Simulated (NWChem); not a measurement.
```
                           SMILES    formula  geometry optimised at
-  ------------------------------  ---------  ---------------------
A                     CC(=O)B(F)F   C2H3BF2O          PBE0/def2-SVP
B  [OH2]->[Mg](<-[OH2])([SH])[Cl]  MgH5SO2Cl          PBE0/def2-SVP
C                      [OH][AlH2]      AlH3O          PBE0/def2-SVP
D                  [SiH3]CO[SiH3]    CH8OSi2          PBE0/def2-SVP
```

Rank by lowest singlet excitation energy, lowest first, as NWChem gives it at PBE/6-31G*, TDA. Flexible species stand in one conformer each, which need not be the lowest.

A (3.77 eV), B (4.27 eV), C (5.39 eV), D (6.15 eV)
